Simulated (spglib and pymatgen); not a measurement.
# LiAl₂H₆ClO₆ in P6₃/mcm

Space group P6₃/mcm (No. 193); a = 5.1598 Å, b = 5.1598 Å, c = 14.2846 Å, α = 90.00°, β = 90.00°, γ = 120.00°

```json
[
 {"atom": "Li", "site": "2b", "symmetry": "-3.m", "x": "0.0000", "y": "0.0000", "z": "0.0000"},
 {"atom": "Al", "site": "4d", "symmetry": "3.2", "x": "0.3333", "y": "0.6667", "z": "0.0000"},
 {"atom": "H", "site": "12k", "symmetry": "..m", "x": "0.3113", "y": "0.3113", "z": "0.1333"},
 {"atom": "Cl", "site": "2a", "symmetry": "-62m", "x": "0.0000", "y": "0.0000", "z": "0.2500"},
 {"atom": "O", "site": "12k", "symmetry": "..m", "x": "0.3679", "y": "0.3679", "z": "0.0678"}
]
```

Q: Generate every atomic position in the conventional cell.

A: 32 atoms, in fractional coordinates:

```
atom       x       y       z
----  ------  ------  ------
Li    0.0000  0.0000  0.0000
Li    0.0000  0.0000  0.5000
Al    0.3333  0.6667  0.0000
Al    0.3333  0.6667  0.5000
Al    0.6667  0.3333  0.0000
Al    0.6667  0.3333  0.5000
H     0.0000  0.3113  0.6333
H     0.0000  0.3113  0.8667
H     0.0000  0.6887  0.1333
H     0.0000  0.6887  0.3667
H     0.3113  0.0000  0.6333
H     0.3113  0.0000  0.8667
H     0.3113  0.3113  0.1333
H     0.3113  0.3113  0.3667
H     0.6887  0.0000  0.1333
H     0.6887  0.0000  0.3667
H     0.6887  0.6887  0.6333
H     0.6887  0.6887  0.8667
Cl    0.0000  0.0000  0.2500
Cl    0.0000  0.0000  0.7500
O     0.0000  0.3679  0.5678
O     0.0000  0.3679  0.9322
O     0.0000  0.6321  0.0678
O     0.0000  0.6321  0.4322
O     0.3679  0.0000  0.5678
O     0.3679  0.0000  0.9322
O     0.3679  0.3679  0.0678
O     0.3679  0.3679  0.4322
O     0.6321  0.0000  0.0678
O     0.6321  0.0000  0.4322
O     0.6321  0.6321  0.5678
O     0.6321  0.6321  0.9322
```

Coordinates from mp-643655 of the Materials Project (computed, not measured). By spglib and pymatgen, symprec 0.01 Å.
